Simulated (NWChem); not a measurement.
Species: CH$_{2}$FNO$_{2}$Si; SMILES O[Si@@]1(F)N=CO1

```xyz
8

O      1.2864     1.3075     0.0651
Si     0.0034     0.3237    -0.0645
F     -1.3329     1.2113    -0.1134
N      0.1232    -1.0856    -1.1027
C      0.0021    -1.7190     0.0075
O     -0.1302    -0.9359     1.1213
H      1.1666     2.2098     0.3762
H     -0.0062    -2.8078     0.1672
```
Atoms are numbered in this order, from 1.

Computed with NWChem. Pople sets run with spherical d functions. Geometry: optimised at PBE0/def2-SVP. Level: B3LYP/6-31G* with SMD (1 M gas to 1 M solution), gas-phase geometry. Reactions with the solvent are ignored.

```json
[
 {"solvent": "water", "dielectric constant": "78.4", "solvation free energy (kcal/mol)": "(withheld)", "cavity-dispersion-structure term (kcal/mol)": "2.5", "dipole in solution (D)": "2.19"},
 {"solvent": "ethanol", "dielectric constant": "24.9", "solvation free energy (kcal/mol)": "-8.5", "cavity-dispersion-structure term (kcal/mol)": "2.5", "dipole in solution (D)": "2.20"},
 {"solvent": "chloroform", "dielectric constant": "4.71", "solvation free energy (kcal/mol)": "-6.3", "cavity-dispersion-structure term (kcal/mol)": "1.1", "dipole in solution (D)": "2.14"},
 {"solvent": "1-propanol", "dielectric constant": "20.5", "solvation free energy (kcal/mol)": "-8.3", "cavity-dispersion-structure term (kcal/mol)": "2.6", "dipole in solution (D)": "2.20"}
]
```

**Question.** Some entries are withheld; supply them.

**Answer.** 
- water, solvation free energy (kcal/mol): -9.2
